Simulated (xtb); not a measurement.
C7H11O2, doublet, from a rough starting geometry; GFN2-xTB (xtb 6.7.1).

Here is a job for xtb.
```
$ xtb mol.xyz --gfn 2 --uhf 1 --opt vtight --json

# file mol.xyz
20

C     -1.36992058    -1.17981955    -0.05233229
C     -0.44741952     0.06449952     0.09704006
C     -0.82416416     0.78929237     1.37274121
C     -0.83612691     1.09773692    -1.06703648
C      0.91860422    -0.42224847     0.00763921
O      1.41980487    -1.17135441     1.11372873
C      1.86274966    -0.02842194    -0.93200374
C      3.16154944    -0.40521766    -0.95875355
O      4.28194107    -0.74697898    -0.99258495
H     -2.42986265    -0.88825939     0.04412283
H     -1.18536162    -1.64996973    -1.02120437
H     -1.21360500    -1.93008849     0.71237181
H     -0.15825381     1.65742098     1.61759546
H     -0.74893108     0.13628673     2.32545271
H     -1.83022893     1.15848512     1.41705217
H     -0.69004338     0.55086119    -1.97506229
H     -0.19451017     1.90034893    -0.96611513
H     -1.87107553     1.39254282    -1.00757446
H      0.73051042    -1.22674335     1.71890343
H      1.55434190     0.59269609    -1.76499046
```

Task: Write the output that xtb gives for this input, abridged.

Result: 
```
   ID    Z sym.   atoms
    1    6 C      1-5, 7, 8
    2    8 O      6, 9
    3    1 H      10-20

           -------------------------------------------------
          |                Calculation Setup                |
           -------------------------------------------------

           -------------------------------------------------
          |                 G F N 2 - x T B                 |
           -------------------------------------------------

          ...................................................
          :                      SETUP                      :
          :.................................................:
          :  # basis functions                  47          :
          :  # atomic orbitals                  47          :
          :  # shells                           29          :
          :  # electrons                        51          :
          :  max. iterations                   250          :
          :  Hamiltonian                  GFN2-xTB          :
          :  restarted?                      false          :
          :  GBSA solvation                  false          :
          :  PC potential                    false          :
          :  electronic temp.          300.0000000     K    :
          :  accuracy                    1.0000000          :
          :  -> integral cutoff          0.2500000E+02      :
          :  -> integral neglect         0.1000000E-07      :
          :  -> SCF convergence          0.1000000E-05 Eh   :
          :  -> wf. convergence          0.1000000E-03 e    :
          :  Broyden damping             0.4000000          :
          :  net charge                          0          :
          :  unpaired electrons                  1          :
          ...................................................

 iter      E             dE          RMSdq      gap      omega  full diag
   1    -28.9567304 -0.289567E+02  0.408E+00    1.46       0.0  T
   2    -28.9941003 -0.373698E-01  0.234E+00    0.34       1.0  T
   3    -28.9902535  0.384679E-02  0.160E+00    1.25       1.0  T
   4    -29.0136038 -0.233503E-01  0.381E-01    0.47       1.0  T
   5    -29.0162504 -0.264662E-02  0.128E-01    0.67       1.0  T
   6    -29.0163924 -0.141948E-03  0.482E-02    0.64       1.0  T
   7    -29.0163950 -0.264826E-05  0.151E-02    0.64       1.5  T
   8    -29.0163953 -0.307751E-06  0.433E-03    0.64       5.2  T
[...]
 * total energy  :   -28.6471705 Eh     change       -0.1001546E-05 Eh
 * total energy  :   -28.6471712 Eh     change       -0.6590058E-06 Eh
 * total energy  :   -28.6471716 Eh     change       -0.4499659E-06 Eh
 * total energy  :   -28.6471719 Eh     change       -0.3322636E-06 Eh
 * total energy  :   -28.6471723 Eh     change       -0.3122368E-06 Eh
 * total energy  :   -28.6471725 Eh     change       -0.2745325E-06 Eh
 * total energy  :   -28.6471728 Eh     change       -0.3155042E-06 Eh
 * total energy  :   -28.6471731 Eh     change       -0.2646178E-06 Eh
 * total energy  :   -28.6471733 Eh     change       -0.2218447E-06 Eh
 * total energy  :   -28.6471735 Eh     change       -0.2013424E-06 Eh
 * total energy  :   -28.6471737 Eh     change       -0.1437743E-06 Eh
 * total energy  :   -28.6471737 Eh     change       -0.4888572E-07 Eh
   *** GEOMETRY OPTIMIZATION CONVERGED AFTER 35 ITERATIONS ***
         :: total energy             -28.647173725640 Eh    ::
[...]
     1   6 C    3.992 --    11 H    0.987    10 H    0.984    12 H    0.982
                             2 C    0.979
     2   6 C    3.992 --     4 C    0.999     5 C    0.998     3 C    0.979
                             1 C    0.979
     3   6 C    3.992 --    13 H    0.987    15 H    0.984    14 H    0.982
                             2 C    0.979
     4   6 C    3.995 --     2 C    0.999    17 H    0.984    16 H    0.984
                            18 H    0.984
     5   6 C    3.676 --     7 C    1.291     6 O    1.091     2 C    0.998
                             8 C    0.150
     6   8 O    2.107 --     5 C    1.091    19 H    0.883
     7   6 C    3.940 --     8 C    1.514     5 C    1.291    20 H    0.903
                             9 O    0.154
     8   6 C    3.791 --     9 O    2.043     7 C    1.514     5 C    0.150
     9   8 O    2.340 --     8 C    2.043     7 C    0.154
    10   1 H    0.997 --     1 C    0.984
    11   1 H    0.998 --     1 C    0.987
    12   1 H    0.999 --     1 C    0.982
    13   1 H    0.998 --     3 C    0.987
    14   1 H    0.999 --     3 C    0.982
    15   1 H    0.997 --     3 C    0.984
    16   1 H    0.998 --     4 C    0.984
    17   1 H    0.998 --     4 C    0.984
    18   1 H    0.997 --     4 C    0.984
    19   1 H    0.910 --     6 O    0.883
    20   1 H    0.992 --     7 C    0.903
 ---------------------------------------------------------------------------

Topologies differ in total number of bonds
Writing topology from bond orders to xtbtopo.mol

molecular dipole:
                 x           y           z       tot (Debye)
 q only:       -1.326       0.407       0.032
   full:       -1.605       0.431       0.122       4.235
molecular quadrupole (traceless):
                xx          xy          yy          xz          yz          zz
 q only:      -10.515       4.751       3.864       0.064      -1.872       6.651
  q+dip:      -11.646       5.628       3.953      -0.626      -2.409       7.693
   full:      -13.191       6.157       4.562      -0.437      -2.774       8.629

optimized geometry written to: xtbopt.xyz

           -------------------------------------------------
          | TOTAL ENERGY              -28.647173725640 Eh   |
          | GRADIENT NORM               0.000079603362 Eh/α |
          | HOMO-LUMO GAP               0.595842614682 eV   |
           -------------------------------------------------
```
